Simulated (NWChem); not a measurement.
Molecule: C$_{2}$H$_{6}$O$_{2}$Si; SMILES O=CCO[SiH3]

```xyz
11

O     -0.7800     2.3768     0.0000
C      0.3639     1.9959     0.0000
C      0.8036     0.5431     0.0000
O     -0.2974    -0.3226     0.0000
Si    -0.1533    -1.9818     0.0000
H      1.2222     2.7081     0.0000
H      1.4516     0.3981     0.8838
H      1.4516     0.3981    -0.8838
H     -1.5323    -2.5173     0.0000
H      0.5838    -2.4546     1.2067
H      0.5838    -2.4546    -1.2067
```
Atoms are numbered in this order, from 1.

Computed with NWChem. Coordinates come from a B3LYP/6-31G* (spherical d) optimisation. Hybrids' shares of exact exchange are those that their runs print; pure functionals count as 0. The functionals differ in more than this share.

| row | share of exact exchange | orbital gap (eV) |
|---|---|---|
| PBE/def2-TZVP | 0.00 | 3.98 |
| TPSSh/def2-TZVP | 0.10 | 5.38 |
| B3LYP/def2-TZVP | 0.20 | 6.27 |
| PBE0/def2-TZVP | 0.25 | withheld |

Q: Fit a straight line of the last column on the one before it, predict the withheld value, and compare with the run.

A: 
1. Means of the 3 shown rows: x = 0.100, y = 5.210. Slope Σ(x − x̄)(y − ȳ)/Σ(x − x̄)² = 0.2290/0.02000 = 11.45; intercept 4.065.
2. The shown rows scatter about the line by 0.120 (root mean square); the largest residual is +0.17, at TPSSh/def2-TZVP.
3. At x = 0.25 (PBE0/def2-TZVP; beyond the shown range) the line gives 6.93.
4. The run gives 6.79, -0.14 from the line, 1.2 times the scatter.
